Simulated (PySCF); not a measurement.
Gas-phase reaction: (H2SiO)3 + 3 H2O + 3 O2 ⇌ 3 Si(OH)4

Energies from PySCF, thermal terms from the rigid-rotor harmonic-oscillator model, ideal gas at 1 bar. † marks an energy on the PBE0/def2-TZVP geometry and frequencies. CCSD(T) freezes the core. Open shells (unrestricted): O2 (multiplicity 3); the rest are closed-shell singlets. (H2SiO)3: computed as isolated molecules; such fragments, hydroxides, amides, oligomers or adducts are transient or little studied in the gas. CCSD(T) isn't extrapolated to the basis-set limit. The harmonic model lacks anharmonicity and excited electronic states, which grow with temperature; levels with a mode under 35 cm⁻¹ are left out. Internal rotation in Si(OH)4 is treated as a harmonic vibration of one conformer, which makes the entropy rough. Soft modes under 120 cm⁻¹ make the harmonic entropy rough for (H2SiO)3.

ΔH° and ΔS° at 298 K: CCSD(T)/def2-SVP† -1825 kJ, -545 J/K; HF/def2-TZVP† -1837 kJ, -545 J/K; M06-2X/def2-TZVP† -2109 kJ, -545 J/K.

### Question
With the heat capacities included, give log10 K (1 bar) at 500, 1200, 1400, 1600, 2500 K from CCSD(T)/def2-SVP†, HF/def2-TZVP†, M06-2X/def2-TZVP†.

### Answer
```json
[
 {"T (K)": "500", "CCSD(T)/def2-SVP†": "162.4", "HF/def2-TZVP†": "163.7", "M06-2X/def2-TZVP†": "192.1"},
 {"T (K)": "1200", "CCSD(T)/def2-SVP†": "52.6", "HF/def2-TZVP†": "53.1", "M06-2X/def2-TZVP†": "65.0"},
 {"T (K)": "1400", "CCSD(T)/def2-SVP†": "41.5", "HF/def2-TZVP†": "42.0", "M06-2X/def2-TZVP†": "52.1"},
 {"T (K)": "1600", "CCSD(T)/def2-SVP†": "33.3", "HF/def2-TZVP†": "33.7", "M06-2X/def2-TZVP†": "42.6"},
 {"T (K)": "2500", "CCSD(T)/def2-SVP†": "12.7", "HF/def2-TZVP†": "13.0", "M06-2X/def2-TZVP†": "18.7"}
]
```
